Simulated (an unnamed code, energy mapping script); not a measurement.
# CrTe: exchange couplings from total energies

How strongly do the moments of CrTe couple under PBE+U (3.5 eV)? The plan is to run several orders and fit a Heisenberg model.

Calculated with the unnamed code; PBE with U = 3.5 eV on Cr d, ortho-atomic projectors; plane waves, U on orthogonalised atomic orbitals unless named otherwise, collinear spin, no spin–orbit coupling.

This is a report of a sequence of runs, with most program output left out.

### Step 1. Starting point

Symmetry: P6_3/mmc, No. 194, hexagonal system. The conventional cell has a = 3.981 Å, b = 3.981 Å, c = 6.211 Å, α = 90.00°, β = 90.00°, γ = 120.00°. Nearest to Cr lie 6 Te at 2.77 Å and 2 Cr at 3.11 Å. Nearest to Te lie 6 Cr at 2.77 Å. Farther neighbours and most contacts between anions are not listed.

The U corrects the self-interaction that lets semilocal functionals spread d and f electrons too far. Its value here is typed, not computed.

### Step 2. Probe run

One run in the crystal's own cell, under PBE with U = 3.15 eV on Cr d, ortho-atomic projectors, shows which elements keep a moment. Transition or f elements with 0.3 μB or more enter the spin model; moments induced on other atoms do not.

input.yaml reads:

```yaml
crystal:
  lattice:
    - [3.981, 0.0, 0.0]
    - [-1.9905, 3.447647132, 0.0]
    - [0.0, 0.0, 6.211]
  atoms:
    - { symbol: Cr, position: [0.0, 0.0, 0.0], spin: 3.0 }
    - { symbol: Cr, position: [0.0, 0.0, 0.5], spin: 3.0 }
    - { symbol: Te, position: [0.333333333, 0.666666667, 0.25] }
    - { symbol: Te, position: [0.666666667, 0.333333333, 0.75] }
magnetization:
  spin_polarized: true
kpoints:
  mp_grid: { grid: [8, 8, 4] }
hamiltonian:
  xc: pbe
  hubbard:
    sites: [{ species: Cr, l: d, u_eff: 3.15 }]
    projectors: ortho-atomic
scf:
  occupations: { method: fermi_dirac, width: 0.05 }
output:
  eigenvalues: true
```

The run is started by

```console
$ dft run input.yaml --threads 4 --pin off --max-ram 8192MiB --backend cpu --events-out ev --progress --plain --runs-dir out
```

The job ended after 3.9 s (4 threads of Arm Neoverse V1, shared host; peak memory 0.58 GiB).

Spin moment in the sphere by atom:

```tsv
atom	spin moment in the sphere (μB)
Cr1	3.85
Cr2	3.85
Te3	-0.20
Te4	-0.20
```

The run ends ferromagnetic; Cr carries the moments.

### Step 3. Seed run in the crystal's own cell

A corrected shell can settle in several orbital fillings. One parallel run, with an occupation width a fifth wider than the orders use, therefore is to supply the occupation matrices. All orders start from them.

input.yaml, the sections that differ from step 2:

```yaml
kpoints:
  mp_grid: { grid: [11, 11, 6] }
hamiltonian:
  xc: pbe
  hubbard:
    sites: [{ species: Cr, l: d, u_eff: 3.5 }]
    projectors: ortho-atomic
scf:
  occupations: { method: fermi_dirac, width: 0.06 }
# crystal, magnetization, output: as in step 2
```

Wall time 8.1 s (4 threads); peak memory 0.73 GiB.

Read from the output:

| Item | Value |
| --- | --- |
| final state | ferromagnetic |
| electrons in the corrected shells | 4.989, 4.989 e |
| largest moment | 3.875 μB |

### Step 4. Order 1: parallel, cell A of 4 atoms

Each cell gets its own parallel run on the same mesh, so that most of the mesh error cancels in the differences.

input.yaml, the sections that differ from step 3:

```yaml
hamiltonian:
  xc: pbe
  hubbard:
    sites:
      - { species: Cr, l: d, u_eff: 3.5 }
      - { site: 0, l: d, u_eff: 3.5, starting_ns: [{ spin: up, occupation_matrix: cr1_major }, { spin: down, occupation_matrix: cr1_minor }] }
      - { site: 1, l: d, u_eff: 3.5, starting_ns: [{ spin: up, occupation_matrix: cr2_major }, { spin: down, occupation_matrix: cr2_minor }] }
    projectors: ortho-atomic
    occupation_matrices:
      cr1_major:
        matrix:
          - [0.977, 0.0, 0.0, 0.0, 0.0]
          - [0.0, 0.885, 0.0, 0.0, -0.069]
          - [0.0, 0.0, 0.885, -0.069, 0.0]
          - [0.0, 0.0, -0.069, 0.935, 0.0]
          - [0.0, -0.069, 0.0, 0.0, 0.935]
      cr1_minor:
        matrix:
          - [0.042, 0.0, 0.0, 0.0, 0.0]
          - [0.0, 0.099, 0.0, 0.0, 0.048]
          - [0.0, 0.0, 0.099, 0.048, 0.0]
          - [0.0, 0.0, 0.048, 0.066, 0.0]
          - [0.0, 0.048, 0.0, 0.0, 0.066]
      cr2_major:
        matrix:
          - [0.977, 0.0, 0.0, 0.0, 0.0]
          - [0.0, 0.885, 0.0, 0.0, 0.069]
          - [0.0, 0.0, 0.885, 0.069, 0.0]
          - [0.0, 0.0, 0.069, 0.935, 0.0]
          - [0.0, 0.069, 0.0, 0.0, 0.935]
      cr2_minor:
        matrix:
          - [0.042, 0.0, 0.0, 0.0, 0.0]
          - [0.0, 0.099, 0.0, 0.0, -0.048]
          - [0.0, 0.0, 0.099, -0.048, 0.0]
          - [0.0, 0.0, -0.048, 0.066, 0.0]
          - [0.0, -0.048, 0.0, 0.0, 0.066]
scf:
  occupations: { method: fermi_dirac, width: 0.05 }
output:
  eigenvalues: true
  write_density: true
  write_potential: true
  elf: true
  volumetric_format: npy
# crystal, magnetization, kpoints: as in step 3
```

Wall time 9.6 s (4 threads); peak memory 0.71 GiB.

Spin moment in the sphere by atom:

```tsv
atom	spin moment in the sphere (μB)
Cr1	3.87
Cr2	3.87
Te3	-0.21
Te4	-0.21
```

The run ends ferromagnetic.

Spin density in the ac plane at fractional y = 0.000, with atoms of Cr within 0.2 Å of it.

Ten even steps from '_' (0.0 e/Å³) to '@' (5.3 e/Å³), each cell a mean:
```
##==..__________________::++
--::____________________..::
____________________________
____________________________
____________________________
____________________________
____________________________
..__________________________
--::____________________..::
%%++..__________________::**
@@++::__________________--##
==--..__________________..--
....______________________..
____________________________
____________________________
____________________________
____________________________
____________________________
....______________________..
++--..__________________::==
@@**::__________________--##
```
Columns run along a (4.0 Å), rows up along c (6.2 Å). Atoms in or near the plane, at fractional coordinates: Cr at (0.00, 0.00), Cr at (0.00, 0.50).

ELF in the ac plane at fractional y = 0.000, with atoms of Cr within 0.2 Å of it. It is the smooth field of the valence electrons, not physical close to the nuclei.

Ten even steps from '_' (0.14) to '@' (0.93), each cell a mean:
```
@@%%==..__........____::**%%
##++::__..::------::____--**
::..____--==++++++==::____..
______::==++++++++++==..____
____..--++++++++++++++--..__
____..--++++++++++++==::..__
______::==++++++++++--..____
--..____::==++++++==::____::
##**::____::::--::..____==**
@@%%++..______________::**@@
@@@@++..______________::##@@
%%##--____..::::::..__..++##
==--____::--======--..__..--
______..==++++++++++--..____
____..--++++++++++++==::____
____..--++++++++++++++--..__
____..--++++++++++++==::____
..____..--++++++++==--______
++--..__..--======--..__::==
@@##==____..........__..++%%
@@@@++..______________::##@@
```
Columns run along a (4.0 Å), rows up along c (6.2 Å). Atoms in or near the plane, at fractional coordinates: Cr at (0.00, 0.00), Cr at (0.00, 0.50).

### Step 5. Run 2 (compensated +−; cell A, 4 atoms)

This order reverses 2 of the 2 neighbours at 3.11 Å, 0 of the 6 neighbours at 3.98 Å and 12 of the 12 neighbours at 5.05 Å, counted for an average magnetic atom.

Edit input.yaml of step 4 so:

```diff
@@ -7,3 +7,3 @@
     - { symbol: Cr, position: [0.0, 0.0, 0.0], spin: 3.0 }
-    - { symbol: Cr, position: [0.0, 0.0, 0.5], spin: 3.0 }
+    - { symbol: Cr, position: [0.0, 0.0, 0.5], spin: -3.0 }
     - { symbol: Te, position: [0.333333333, 0.666666667, 0.25] }
@@ -20,3 +20,3 @@
       - { site: 0, l: d, u_eff: 3.5, starting_ns: [{ spin: up, occupation_matrix: cr1_major }, { spin: down, occupation_matrix: cr1_minor }] }
-      - { site: 1, l: d, u_eff: 3.5, starting_ns: [{ spin: up, occupation_matrix: cr2_major }, { spin: down, occupation_matrix: cr2_minor }] }
+      - { site: 1, l: d, u_eff: 3.5, starting_ns: [{ spin: up, occupation_matrix: cr2_minor }, { spin: down, occupation_matrix: cr2_major }] }
     projectors: ortho-atomic
```

It took 11 s on 4 threads; peak memory 0.82 GiB; 43 s of CPU time.

Spin moment in the sphere by atom:

```tsv
atom	spin moment in the sphere (μB)
Cr1	3.82
Cr2	-3.82
Te3	0.00
Te4	0.00
```

The run ends antiferromagnetic, 286.49 meV a magnetic atom above the parallel order of its cell (energies taken at zero occupation width, not the printed F).

Spin density in the ac plane at fractional y = 0.000, with atoms of Cr within 0.2 Å of it.

Values in e/Å³, 21 rows by 14 columns, each cell a mean:
```
 3.8  2.4  0.8  0.3  0.1  0.0  0.0  0.0  0.0  0.0  0.1  0.4  1.2  2.8
 1.6  1.1  0.4  0.2  0.1  0.0  0.0  0.0  0.0  0.0  0.1  0.2  0.6  1.2
 0.4  0.3  0.2  0.1  0.0  0.0  0.0  0.0  0.0  0.0  0.0  0.1  0.2  0.3
 0.1  0.1  0.1  0.0  0.0  0.0  0.0  0.0  0.0  0.0  0.0  0.0  0.1  0.1
 0.0  0.0  0.0  0.0  0.0  0.0  0.0  0.0  0.0  0.0  0.0  0.0  0.0  0.0
 0.0  0.0  0.0  0.0  0.0  0.0  0.0  0.0  0.0  0.0  0.0  0.0  0.0  0.0
-0.1 -0.1 -0.1  0.0  0.0  0.0  0.0  0.0  0.0  0.0  0.0  0.0 -0.1 -0.1
-0.5 -0.4 -0.2 -0.1  0.0  0.0  0.0  0.0  0.0  0.0 -0.1 -0.1 -0.2 -0.4
-1.8 -1.2 -0.5 -0.2 -0.1  0.0  0.0  0.0  0.0  0.0 -0.1 -0.2 -0.7 -1.4
-4.3 -2.7 -0.9 -0.3 -0.1  0.0  0.0  0.0  0.0  0.0 -0.1 -0.4 -1.4 -3.2
-5.1 -3.1 -1.1 -0.3 -0.1  0.0  0.0  0.0  0.0  0.0 -0.1 -0.4 -1.6 -3.7
-2.6 -1.7 -0.6 -0.2 -0.1  0.0  0.0  0.0  0.0  0.0 -0.1 -0.3 -0.9 -2.0
-0.8 -0.6 -0.3 -0.1  0.0  0.0  0.0  0.0  0.0  0.0 -0.1 -0.1 -0.3 -0.6
-0.2 -0.2 -0.1 -0.1  0.0  0.0  0.0  0.0  0.0  0.0  0.0 -0.1 -0.1 -0.2
-0.1 -0.1  0.0  0.0  0.0  0.0  0.0  0.0  0.0  0.0  0.0  0.0  0.0 -0.1
 0.0  0.0  0.0  0.0  0.0  0.0  0.0  0.0  0.0  0.0  0.0  0.0  0.0  0.0
 0.1  0.1  0.0  0.0  0.0  0.0  0.0  0.0  0.0  0.0  0.0  0.0  0.0  0.1
 0.3  0.2  0.1  0.1  0.0  0.0  0.0  0.0  0.0  0.0  0.0  0.1  0.1  0.2
 0.9  0.6  0.3  0.1  0.1  0.0  0.0  0.0  0.0  0.0  0.1  0.2  0.4  0.7
 3.1  2.0  0.7  0.2  0.1  0.0  0.0  0.0  0.0  0.0  0.1  0.3  1.0  2.3
 5.2  3.2  1.1  0.3  0.1  0.0  0.0  0.0  0.0  0.0  0.1  0.4  1.6  3.8
```
Columns run along a (4.0 Å), rows up along c (6.2 Å). Atoms in or near the plane, at fractional coordinates: Cr at (0.00, 0.00), Cr at (0.00, 0.50).

ELF in the ac plane at fractional y = 0.000, with atoms of Cr within 0.2 Å of it. It is the smooth field of the valence electrons, not physical close to the nuclei.

Ten even steps from '_' (0.15) to '@' (0.93), each cell a mean:
```
@@%%==______......____..**%%
##++::____::------::____--**
::..____::==++++++==::____..
______::==++++++++++--..____
____..--++++++++++++==::..__
____..--++++++++++++==::..__
______::==++++++++++--..____
--..____::==++++==--..____::
##**::____::::::::..____--**
@@%%++..______________::**@@
@@@@++..______________::##@@
%%##--____..::::::..__..++##
==--____..--======--..__..--
______..--++++++++++--..____
____..--++++++++++++==::____
____..--++++++++++++==--..__
____..::==++++++++++==::____
..____..--++++++++==::______
++--..__..--======::..__..==
@@##==____........____..++%%
@@@@++..______________::##@@
```
Columns run along a (4.0 Å), rows up along c (6.2 Å). Atoms in or near the plane, at fractional coordinates: Cr at (0.00, 0.00), Cr at (0.00, 0.50).

### Step 6. Another try at this order

The input is changed once more, to see how this run answers a poor choice.

Edit input.yaml of step 5 so:

```diff
@@ -15,3 +15,3 @@
 hamiltonian:
-  xc: pbe
+  xc: pbe96
   hubbard:
@@ -53,7 +53,4 @@
   occupations: { method: fermi_dirac, width: 0.05 }
+  max_iter: 100
 output:
   eigenvalues: true
-  write_density: true
-  write_potential: true
-  elf: true
-  volumetric_format: npy
```

The job ended after 0.02 s (4 threads; peak memory 0.027 GiB).

The run ended with an error.

The program's message: “Error: YAML parse error: error: line 16 column 7: hamiltonian.xc: unknown variant `pbe96`, expected one of `lda`, `lda-pw`, `pw92`, `pbe`, `pbesol`, `rpbe`, `revpbe`, `blyp`, `pbe0`, `revpbe0`, `b3lyp …”

The change that led to it: hamiltonian.xc = "pbe96".

### Step 7. Run 3 (parallel; cell B, 8 atoms)

A new cell needs its own zero of energy.

Edit input.yaml of step 6 so:

```diff
@@ -2,10 +2,14 @@
   lattice:
-    - [3.981, 0.0, 0.0]
-    - [-1.9905, 3.447647132, 0.0]
-    - [0.0, 0.0, 6.211]
+    - [-3.981, 0.0, 0.0]
+    - [0.0, 6.895294264, 0.0]
+    - [1.9905, -3.447647132, -6.211]
   atoms:
     - { symbol: Cr, position: [0.0, 0.0, 0.0], spin: 3.0 }
-    - { symbol: Cr, position: [0.0, 0.0, 0.5], spin: -3.0 }
-    - { symbol: Te, position: [0.333333333, 0.666666667, 0.25] }
-    - { symbol: Te, position: [0.666666667, 0.333333333, 0.75] }
+    - { symbol: Cr, position: [0.5, 0.5, 0.0], spin: 3.0 }
+    - { symbol: Cr, position: [0.75, 0.75, 0.5], spin: 3.0 }
+    - { symbol: Cr, position: [0.25, 0.25, 0.5], spin: 3.0 }
+    - { symbol: Te, position: [0.875, 0.208333334, 0.75] }
+    - { symbol: Te, position: [0.375, 0.708333333, 0.75] }
+    - { symbol: Te, position: [0.125, 0.791666666, 0.25] }
+    - { symbol: Te, position: [0.625, 0.291666667, 0.25] }
 magnetization:
@@ -13,5 +17,5 @@
 kpoints:
-  mp_grid: { grid: [11, 11, 6] }
+  mp_grid: { grid: [12, 6, 12] }
 hamiltonian:
-  xc: pbe96
+  xc: pbe
   hubbard:
@@ -20,3 +24,5 @@
       - { site: 0, l: d, u_eff: 3.5, starting_ns: [{ spin: up, occupation_matrix: cr1_major }, { spin: down, occupation_matrix: cr1_minor }] }
-      - { site: 1, l: d, u_eff: 3.5, starting_ns: [{ spin: up, occupation_matrix: cr2_minor }, { spin: down, occupation_matrix: cr2_major }] }
+      - { site: 1, l: d, u_eff: 3.5, starting_ns: [{ spin: up, occupation_matrix: cr1_major }, { spin: down, occupation_matrix: cr1_minor }] }
+      - { site: 2, l: d, u_eff: 3.5, starting_ns: [{ spin: up, occupation_matrix: cr2_major }, { spin: down, occupation_matrix: cr2_minor }] }
+      - { site: 3, l: d, u_eff: 3.5, starting_ns: [{ spin: up, occupation_matrix: cr2_major }, { spin: down, occupation_matrix: cr2_minor }] }
     projectors: ortho-atomic
@@ -53,3 +59,2 @@
   occupations: { method: fermi_dirac, width: 0.05 }
-  max_iter: 100
 output:
```

Wall time 1.8 min (4 threads); peak memory 3.2 GiB.

The run ends ferromagnetic. For each magnetic atom its energy differs from the parallel run of the first cell by -1.66 meV, an error that one common reference would have brought in.

### Step 8. Compensated +−+− start in cell B (8 atoms)

This order reverses 1 of the 2 neighbours at 3.11 Å, 4 of the 6 neighbours at 3.98 Å and 6 of the 12 neighbours at 5.05 Å, counted for an average magnetic atom.

Edit input.yaml of step 7 so:

```diff
@@ -7,5 +7,5 @@
     - { symbol: Cr, position: [0.0, 0.0, 0.0], spin: 3.0 }
-    - { symbol: Cr, position: [0.5, 0.5, 0.0], spin: 3.0 }
+    - { symbol: Cr, position: [0.5, 0.5, 0.0], spin: -3.0 }
     - { symbol: Cr, position: [0.75, 0.75, 0.5], spin: 3.0 }
-    - { symbol: Cr, position: [0.25, 0.25, 0.5], spin: 3.0 }
+    - { symbol: Cr, position: [0.25, 0.25, 0.5], spin: -3.0 }
     - { symbol: Te, position: [0.875, 0.208333334, 0.75] }
@@ -24,5 +24,5 @@
       - { site: 0, l: d, u_eff: 3.5, starting_ns: [{ spin: up, occupation_matrix: cr1_major }, { spin: down, occupation_matrix: cr1_minor }] }
-      - { site: 1, l: d, u_eff: 3.5, starting_ns: [{ spin: up, occupation_matrix: cr1_major }, { spin: down, occupation_matrix: cr1_minor }] }
+      - { site: 1, l: d, u_eff: 3.5, starting_ns: [{ spin: up, occupation_matrix: cr1_minor }, { spin: down, occupation_matrix: cr1_major }] }
       - { site: 2, l: d, u_eff: 3.5, starting_ns: [{ spin: up, occupation_matrix: cr2_major }, { spin: down, occupation_matrix: cr2_minor }] }
-      - { site: 3, l: d, u_eff: 3.5, starting_ns: [{ spin: up, occupation_matrix: cr2_major }, { spin: down, occupation_matrix: cr2_minor }] }
+      - { site: 3, l: d, u_eff: 3.5, starting_ns: [{ spin: up, occupation_matrix: cr2_minor }, { spin: down, occupation_matrix: cr2_major }] }
     projectors: ortho-atomic
```

Run time: 2.8 min. Hardware: 4 threads; peak memory 3.3 GiB; 11 min of CPU time.

The run ends antiferromagnetic, 151.37 meV a magnetic atom above the parallel order of its cell (energies taken at zero occupation width, not the printed F).

### Step 9. Order 5: uncompensated +++−, cell B of 8 atoms

This order reverses 1 of the 2 neighbours at 3.11 Å, 2 of the 6 neighbours at 3.98 Å and 6 of the 12 neighbours at 5.05 Å, counted for an average magnetic atom.

Edit input.yaml of step 8 so:

```diff
@@ -7,3 +7,3 @@
     - { symbol: Cr, position: [0.0, 0.0, 0.0], spin: 3.0 }
-    - { symbol: Cr, position: [0.5, 0.5, 0.0], spin: -3.0 }
+    - { symbol: Cr, position: [0.5, 0.5, 0.0], spin: 3.0 }
     - { symbol: Cr, position: [0.75, 0.75, 0.5], spin: 3.0 }
@@ -24,3 +24,3 @@
       - { site: 0, l: d, u_eff: 3.5, starting_ns: [{ spin: up, occupation_matrix: cr1_major }, { spin: down, occupation_matrix: cr1_minor }] }
-      - { site: 1, l: d, u_eff: 3.5, starting_ns: [{ spin: up, occupation_matrix: cr1_minor }, { spin: down, occupation_matrix: cr1_major }] }
+      - { site: 1, l: d, u_eff: 3.5, starting_ns: [{ spin: up, occupation_matrix: cr1_major }, { spin: down, occupation_matrix: cr1_minor }] }
       - { site: 2, l: d, u_eff: 3.5, starting_ns: [{ spin: up, occupation_matrix: cr2_major }, { spin: down, occupation_matrix: cr2_minor }] }
```

Wall time 4.5 min (4 threads); peak memory 4.7 GiB; 17 min of CPU time.

The run ends ferrimagnetic, 159.25 meV a magnetic atom above the parallel order of its cell (energies taken at zero occupation width, not the printed F).

(Continued in part 2 of 2.)

[Logs and program files are shortened in this print: banners, set-up blocks, solver, clock and traceback lines can be left out without a mark of their own.]

[Logs are printed without paths, hosts, clocks, repeated set-up lines and the standing remarks that a program may print on its own settings, such as how far it seeks lower states.]

[Hosts, paths, dates, database ids (printed as entryN), source tags and the programs' standing remarks are cut or masked in the printed files.]

[Where a cell is said to come from a database of computed structures, the database is the Materials Project.]
